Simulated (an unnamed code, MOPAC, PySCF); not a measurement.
Isomers of C2H6O2Si: 1 is C([SiH3])C(O)=O, 2 is CO[SiH2]C=O; one conformer of each (the lowest of an xTB search), B3LYP-D3(BJ)/def2-TZVP minima.
Isomer 1 (charge 0, multiplicity 1):
```xyz
11

O     -1.685    -0.301     1.411
C     -1.239    -0.203     0.297
O     -1.868     0.503    -0.676
C      0.054    -0.780    -0.180
Si     1.503     0.430     0.026
H     -2.673     0.870    -0.279
H      0.273    -1.670     0.410
H     -0.013    -1.048    -1.235
H      2.736    -0.252    -0.426
H      1.275     1.638    -0.796
H      1.638     0.813     1.448
```
Isomer 2 (charge 0, multiplicity 1):
```xyz
11

C      1.913     0.276     0.671
O      0.519     0.515     0.547
Si    -0.557    -0.501    -0.164
C     -2.263     0.368    -0.016
O     -3.260    -0.153    -0.460
H      2.357     1.127     1.186
H      2.385     0.173    -0.311
H      2.108    -0.630     1.253
H     -0.249    -0.723    -1.597
H     -0.620    -1.813     0.525
H     -2.333     1.362     0.485
```

No zero-point or thermal terms.

Correlated levels freeze the cores. Rows in 3-21G, 6-311+G** carry no dispersion term and start afresh at each structure. The state that PM6 reach isn't checked.

Run with the unnamed code with Gaussian orbitals; MOPAC for PM6 (differences of heats of formation); PySCF for 3-21G rows, 6-311+G** rows, the dispersion terms.

```csv
level,electronic energy of isomer 2 less that of isomer 1 (eV)
PM6,0.803
HF/3-21G,0.279
BLYP/def2-TZVPP,0.444
BLYP-D4/def2-TZVPP,0.482
B3LYP/6-311+G**,0.635
PBE0-D3(BJ)/def2-TZVPP,?
BHLYP-D4/def2-TZVPP,0.490
wB97M-V/def2-TZVPP,0.589
MP2/cc-pV(T+d)Z,0.592
```

Task: Complete the blanks.

Result: 
- PBE0-D3(BJ)/def2-TZVPP, electronic energy of isomer 2 less that of isomer 1 (eV): 0.708
